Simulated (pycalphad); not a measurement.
Source of the numbers: pycalphad with the COST 507 light-alloy database (1999); pressure 1 atm. No gas phase is included, though pure Zn would boil below 1177 °C. The database dates from 1999; later assessments differ in places, in temperatures and in the compounds included.

Molar enthalpy of Al-41.34Sn-9.576Zn (wt.%) in equilibrium (SER reference):

```json
[
 {"T (°C)": "1177", "H (kJ/mol)": "47.13", "phases": "liquid"},
 {"T (°C)": "1127", "H (kJ/mol)": "45.57", "phases": "liquid"},
 {"T (°C)": "1077", "H (kJ/mol)": "44.02", "phases": "liquid"},
 {"T (°C)": "1027", "H (kJ/mol)": "42.46", "phases": "liquid"},
 {"T (°C)": "977", "H (kJ/mol)": "40.90", "phases": "liquid"},
 {"T (°C)": "927", "H (kJ/mol)": "39.35", "phases": "liquid"},
 {"T (°C)": "877", "H (kJ/mol)": "37.79", "phases": "liquid"},
 {"T (°C)": "827", "H (kJ/mol)": "36.23", "phases": "liquid"},
 {"T (°C)": "777", "H (kJ/mol)": "34.67", "phases": "liquid"},
 {"T (°C)": "727", "H (kJ/mol)": "33.12", "phases": "liquid"},
 {"T (°C)": "677", "H (kJ/mol)": "31.56", "phases": "liquid"},
 {"T (°C)": "627", "H (kJ/mol)": "30.01", "phases": "liquid"},
 {"T (°C)": "577", "H (kJ/mol)": "25.93", "phases": "liquid + fcc"},
 {"T (°C)": "527", "H (kJ/mol)": "18.57", "phases": "fcc + liquid"},
 {"T (°C)": "477", "H (kJ/mol)": "15.76", "phases": "fcc + liquid"},
 {"T (°C)": "427", "H (kJ/mol)": "13.70", "phases": "fcc + liquid"},
 {"T (°C)": "377", "H (kJ/mol)": "11.93", "phases": "fcc + liquid"},
 {"T (°C)": "327", "H (kJ/mol)": "10.32", "phases": "fcc + liquid"},
 {"T (°C)": "277", "H (kJ/mol)": "8.80", "phases": "fcc + liquid"},
 {"T (°C)": "227", "H (kJ/mol)": "7.35", "phases": "fcc + liquid"},
 {"T (°C)": "177", "H (kJ/mol)": "4.46", "phases": "fcc + bct (Sn) + hcp (Zn)"},
 {"T (°C)": "127", "H (kJ/mol)": "2.90", "phases": "fcc + bct (Sn) + hcp (Zn)"},
 {"T (°C)": "77", "H (kJ/mol)": "1.46", "phases": "fcc + bct (Sn) + hcp (Zn)"}
]
```

Cooling from 627 °C to 177 °C, across the freezing range, releases 25.5 kJ/mol, or 591 J/g. The slope is 31 J/(mol K) in the liquid and 31 J/(mol K) just below the solidus, where it includes any heat of precipitation. Liquidus 586 °C, solidus 198 °C. Changes were sought between steps of 50 K, so a narrower field can be missed.
